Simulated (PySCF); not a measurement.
Gas-phase reaction: 4 C2F5 + CCl4 = 5 CF4 + 4 CCl

Energies from PySCF, thermal terms from the rigid-rotor harmonic-oscillator model, ideal gas at 1 bar. † marks an energy on the PBE0/def2-TZVP geometry and frequencies; other levels use their own. 6-31G* has spherical d functions here. Open shells (unrestricted): C2F5 (multiplicity 2), CCl (multiplicity 2, electronic degeneracy 4); the rest are closed-shell singlets. Spin-orbit splitting is ignored; it lowers the true energy and changes the entropy of CCl. B3LYP is the form with VWN-RPA correlation. C2F5: computed as isolated molecules; such fragments, hydroxides, amides, oligomers or adducts are transient or little studied in the gas. The harmonic model lacks anharmonicity and excited electronic states, which grow with temperature; levels with a mode under 35 cm⁻¹ are left out. Internal rotation in C2F5 is treated as a harmonic vibration of one conformer, which makes the entropy rough.

ΔH° and ΔS° at 298 K: B3LYP/def2-TZVP† 730 kJ, 535 J/K; HF/6-31G* 535 kJ, 545 J/K; HF/def2-TZVP† 530 kJ, 535 J/K.

With the heat capacities included, give log10 K (1 bar) at 500, 600, 800, 1000, 2500 K from B3LYP/def2-TZVP†, HF/6-31G*, HF/def2-TZVP†.


```json
[
 {"T (K)": "500", "B3LYP/def2-TZVP†": "-48.5", "HF/6-31G*": "-27.6", "HF/def2-TZVP†": "-27.5"},
 {"T (K)": "600", "B3LYP/def2-TZVP†": "-35.9", "HF/6-31G*": "-18.4", "HF/def2-TZVP†": "-18.4"},
 {"T (K)": "800", "B3LYP/def2-TZVP†": "-20.3", "HF/6-31G*": "-7.0", "HF/def2-TZVP†": "-7.2"},
 {"T (K)": "1000", "B3LYP/def2-TZVP†": "-11.0", "HF/6-31G*": "-0.2", "HF/def2-TZVP†": "-0.6"},
 {"T (K)": "2500", "B3LYP/def2-TZVP†": "10.3", "HF/6-31G*": "15.1", "HF/def2-TZVP†": "14.5"}
]
```
